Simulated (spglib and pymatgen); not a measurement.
```cif
data_C4Na2Nd2O12
_chemical_formula_sum 'Na2 Nd2 C4 O12'
_space_group_name_H-M_alt 'Pmc21'
_space_group_IT_number 26
_space_group_name_Hall 'P 2c -2'
_cell_length_a 5.16955
_cell_length_b 6.41023
_cell_length_c 7.15276
_cell_angle_alpha 90.000
_cell_angle_beta 90.000
_cell_angle_gamma 90.000
loop_
_atom_site_label
_atom_site_type_symbol
_atom_site_symmetry_multiplicity
_atom_site_Wyckoff_symbol
_atom_site_fract_x
_atom_site_fract_y
_atom_site_fract_z
_atom_site_occupancy
Na1 Na 2 a 0.00000 0.48230 0.02780 1
Nd1 Nd 2 b 0.50000 0.12980 0.32800 1
C1 C 2 b 0.50000 0.58020 0.24320 1
C2 C 2 a 0.00000 0.03630 0.99860 1
O1 O 2 a 0.00000 0.14190 0.41450 1
O2 O 4 c 0.28740 0.48370 0.28020 1
O3 O 4 c 0.22080 0.12520 0.03430 1
O4 O 2 b 0.50000 0.23460 0.66480 1
```

**Question.** Compute the powder pattern for Mo Kα radiation (λ = 0.71073 Å).

**Answer.** Simulated powder pattern, Mo Kα, λ = 0.71073 Å (kinematic, ideal powder, no thermal factors, no anomalous dispersion; the 30 strongest lines at most, above 1 %, up to 2θ = 45°):

| 2θ (°) | d (Å) | I/Imax (%) | hkl |
|---|---|---|---|
| 6.36 | 6.410 | 52 | (010) |
| 7.88 | 5.170 | 79 | (100) |
| 8.54 | 4.774 | 84 | (011) |
| 10.13 | 4.024 | 36 | (110) |
| 11.41 | 3.576 | 35 | (002) |
| 11.63 | 3.507 | 64 | (111) |
| 13.07 | 3.123 | 19 | (012) |
| 13.88 | 2.941 | 100 | (102) |
| 13.96 | 2.925 | 64 | (021) |
| 15.28 | 2.673 | 23 | (112) |
| 15.80 | 2.585 | 27 | (200) |
| 16.05 | 2.546 | 74 | (121) |
| 17.05 | 2.397 | 15 | (210) |
| 17.99 | 2.273 | 37 | (211) |
| 18.30 | 2.235 | 30 | (013) |
| 19.15 | 2.137 | 24 | (030) |
| 19.53 | 2.095 | 19 | (202) |
| 19.95 | 2.051 | 29 | (113) |
| 20.56 | 1.991 | 48 | (212) |
| 21.14 | 1.937 | 60 | (221) |
| 21.41 | 1.913 | 25 | (023) |
| 21.52 | 1.903 | 16 | (131) |
| 22.85 | 1.794 | 32 | (123) |
| 23.73 | 1.729 | 23 | (132) |
| 24.27 | 1.690 | 15 | (213) |
| 25.12 | 1.634 | 15 | (114) |
| 26.72 | 1.538 | 16 | (223) |
| 27.70 | 1.485 | 17 | (321) |
| 32.23 | 1.280 | 14 | (323) |
| 32.42 | 1.273 | 23 | (242) |

Structure: Materials Project mp-1210138, relaxed with DFT. (spglib and pymatgen; tolerance 0.01 Å.)
